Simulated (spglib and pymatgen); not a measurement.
Space group P6₃22 (No. 182); a = 5.7444 Å, b = 5.7444 Å, c = 11.8511 Å, α = 90.00°, β = 90.00°, γ = 120.00°

```csv
atom,site,symmetry,x,y,z
Ta,2a,32.,0.0000,0.0000,0.0000
Ta,4f,3..,0.6667,0.3333,0.0047
Fe,2c,3.2,0.3333,0.6667,0.2500
S,12i,1,0.0051,0.3365,0.3678
```

**Question.** Describe the stacking of atomic layers parallel to (001) and the surface mesh of an ideal cut.

**Answer.** Surface mesh 5.744 Å × 5.744 Å, angle 120.0°, area 28.58 Å². The stacking repeats (up to a lateral shift) every 11.851 Å. Layers (atoms within 0.1 Å grouped), per mesh:

```csv
layer,height (Å),atoms,gap to next (Å)
1,0.06,Ta3,1.57
2,1.62,S3,1.40
3,3.02,Fe,1.40
4,4.41,S3,1.57
5,5.98,Ta3,1.57
6,7.55,S3,1.40
7,8.94,Fe,1.40
8,10.34,S3,1.57
```

Structure: Materials Project mp-1189616, relaxed with DFT. Worked out with spglib and pymatgen to 0.01 Å.
